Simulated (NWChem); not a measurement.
**Plane-wave run on BN (space group Fmm2)**

```xyz
2
Lattice="0.0000 3.4953 2.1661 1.2516 0.0000 2.1661 1.2516 3.4953 0.0000" Properties=species:S:1:pos:R:3 pbc="T T T"
B      1.2516     3.4953     0.0002
N      1.2516     3.4953     2.8880
```

Program: NWChem. Origin of the cell: Materials Project cell, not relaxed here.

Norm-conserving pseudopotentials with valence charges B 3, N 5, fixed occupations, no spin-orbit coupling, density cut at twice the wavefunction cutoff.

Level: LDA (Vosko), default library, cutoff 40 Ha, density from a 6×6×6 mesh. Bands run along Γ–Y–T–Z–Γ–SIGMA0|U0–T|Y–C0 with k in units of the cell's reciprocal vectors.

Problem. What gap does the band structure show, and how wide is the group of occupied bands?

Solution. It shows an indirect gap along this path of 3.83 eV from (0.00, 0.30, 0.30) to T (smallest direct gap on this path 4.52 eV). The 4 occupied bands reach 17.5 eV below the valence-band top.
